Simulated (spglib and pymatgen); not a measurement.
Li2Sm2Si3: one structure

Li2Sm2Si3: orthorhombic, a = 4.3514 Å, b = 18.3121 Å, c = 6.7664 Å, α = 90.00°, β = 90.00°, γ = 90.00°.

Question: Give the spacings of the planes (-1 2 0) and (121) and the angle between them.

Answer: d(-1 2 0) = 3.930 Å, d(121) = 3.398 Å, angle between normals 123.1°; both lie in the zone [2 1 -4].

Question: Compute d for (3 -2 0) and (-1 -2 3) and their interplanar angle.

Answer: d(3 -2 0) = 1.433 Å, d(-1 -2 3) = 1.956 Å, angle between normals 114.2°; both lie in the zone [-6 -9 -8].

Question: Compute d for (0 3 -2) and (2 -1 2) and their interplanar angle.

Answer: d(0 3 -2) = 2.959 Å, d(2 -1 2) = 1.821 Å, angle between normals 121.3°; both lie in the zone [2 -2 -3].

Coordinates from mp-1210778 of the Materials Project (computed, not measured). Worked out with spglib and pymatgen to 0.01 Å.
